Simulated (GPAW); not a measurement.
# Band edges of 8 assorted monolayers below the vacuum level

Where do the band edges of these layers lie against the vacuum, how would they line up in contact, and how far do functional and basis move them?

How it was computed: GPAW 26.7.0 with PAW setups. Cells and atoms relaxed with plane waves and PBE; single points at that geometry with a dipole layer: plane waves (PBE, LDA) and dzp orbitals (PBE). IE and EA are the highest filled and lowest empty Kohn-Sham levels on the mesh below the vacuum level of the upper face; the step is the upper less the lower vacuum level.

The runs side by side:

```tsv
layer	a (Å)	IE	EA	IE LDA	EA LDA	IE dzp	step
alpha-Ga2S3 ferroelectric layer	3.654	6.89	5.29	7.03	5.59	6.80	+1.47
SbBr3	7.205	6.82	4.32	7.07	4.66	6.55	0.00
alpha-Al2Se3 ferroelectric layer	3.790	6.48	4.79	6.69	5.13	6.31	+1.76
Bi2Se3 quintuple layer	4.183	5.99	5.13	6.21	5.48	5.79	+0.01
Al2Se2	3.777	5.84	3.80	6.06	4.10	5.58	0.00
Bi2Te3 quintuple layer	4.422	5.44	4.51	5.66	4.83	5.25	0.00
Hf2CO2 MXene	3.260	5.42	4.45	5.78	4.89	5.61	−0.01
Al2O2	2.948	5.04	3.80	5.33	4.11	5.25	−0.01
```

What this shows: The ionisation energy runs from 6.89 eV (alpha-Ga2S3 ferroelectric layer) to 5.04 eV (Al2O2), and the gap on the mesh, IE − EA, from 0.86 eV (Bi2Se3 quintuple layer) to 2.50 eV (SbBr3). LDA changes IE by +0.14 to +0.36 eV and the gap by −0.16 to −0.02 eV; the orbital basis changes IE by −0.27 to +0.21 eV. By Anderson's rule, SbBr3 beside Al2O2 has a valence offset of 6.82 − 5.04 = 1.78 eV and a conduction offset of 4.32 − 3.80 = 0.52 eV, a staggered (type II) line-up. alpha-Ga2S3 ferroelectric layer and alpha-Al2Se3 ferroelectric layer have unlike faces, so from the lower face the PBE values of IE and EA equal the listed ones less the step.

**Limits.** Energies are in eV, PBE unless marked. Semilocal gaps are too small, edges off the mesh are missed, and spin-orbit coupling is left out; stability of the layers wasn't tested. Anderson's rule ignores the charge that moves at a real contact. Layers with unlike faces were relaxed with their cell in a fully periodic cell without the dipole layer, so their atoms felt a small spurious field.

Wall times in the study that this comes from, which may hold more runs than are used here (GPAW), on shared hosts:

| run | level | formula | atoms | k-mesh | cutoff | basis | hardware | runs | wall time |
| --- | --- | --- | --- | --- | --- | --- | --- | --- | --- |
| relaxation | PBE | Ga2S3 | 5 | 9×9 | 600 eV | – | 1 thread of Intel Xeon Platinum 8581C at 2.10GHz (Emerald Rapids) | 1 | 5.6 min |
| whole script | PBE | Ga2S3 | 5 | 9×9 | various | various | 1 thread of Intel Xeon Platinum 8581C at 2.10GHz (Emerald Rapids) | 2 | 23 to 60 s each |
| whole script | LDA | Ga2S3 | 5 | 9×9 | 400 eV | – | 1 thread of Intel Xeon Platinum 8581C at 2.10GHz (Emerald Rapids) | 1 | 21 s |
| relaxation | PBE | SbBr3; Bi2Te3; AlO | 4 to 8 | 6×6 to 12×12 | 600 eV | – | 1 thread of Arm Neoverse V1 | 3 | 4.3 to 73 min each |
| whole script | PBE | SbBr3; Bi2Te3; AlO | 4 to 8 | 6×6 to 12×12 | various | various | 1 thread of Arm Neoverse V1 | 6 | 19 s to 2.6 min each |
| whole script | LDA | SbBr3; Bi2Te3; AlO | 4 to 8 | 6×6 to 12×12 | 400 eV to 500 eV | – | 1 thread of Arm Neoverse V1 | 3 | 19 s to 2.6 min each |
| relaxation | PBE | Al2Se3 | 5 | 9×9 | 600 eV | – | 1 thread of AMD EPYC 7R13 (Zen 3) | 1 | 8.9 min |
| whole script | PBE | Al2Se3 | 5 | 9×9 | various | various | 1 thread of AMD EPYC 7R13 (Zen 3) | 2 | 30 to 98 s each |
| whole script | LDA | Al2Se3 | 5 | 9×9 | 400 eV | – | 1 thread of AMD EPYC 7R13 (Zen 3) | 1 | 32 s |
| relaxation | PBE | Bi2Se3 | 5 | 9×9 | 600 eV | – | 1 thread of AMD EPYC 9B45 (Zen 5) | 1 | 7.4 min |
| whole script | PBE | Bi2Se3 | 5 | 9×9 | various | various | 1 thread of AMD EPYC 9B45 (Zen 5) | 2 | 19 to 26 s each |
| whole script | LDA | Bi2Se3 | 5 | 9×9 | 400 eV | – | 1 thread of AMD EPYC 9B45 (Zen 5) | 1 | 20 s |
| relaxation | PBE | AlSe | 4 | 9×9 | 600 eV | – | 1 thread of AMD EPYC 7B13 (Zen 3) | 1 | 4.6 min |
| whole script | PBE | AlSe | 4 | 9×9 | various | various | 1 thread of AMD EPYC 7B13 (Zen 3) | 2 | 16 to 77 s each |
| whole script | LDA | AlSe | 4 | 9×9 | 400 eV | – | 1 thread of AMD EPYC 7B13 (Zen 3) | 1 | 17 s |
| relaxation | PBE | Hf2CO2 | 5 | 12×12 | 600 eV | – | 1 thread of AMD EPYC 9R14 (Zen 4) | 1 | 4.6 min |
| whole script | PBE | Hf2CO2 | 5 | 12×12 | various | various | 1 thread of AMD EPYC 9R14 (Zen 4) | 2 | 33 s to 3.9 min each |
| whole script | LDA | Hf2CO2 | 5 | 12×12 | 500 eV | – | 1 thread of AMD EPYC 9R14 (Zen 4) | 1 | 33 s |

[Logs are printed without paths, hosts, clocks, repeated set-up lines and the standing remarks that a program may print on its own settings, such as how far it seeks lower states.]
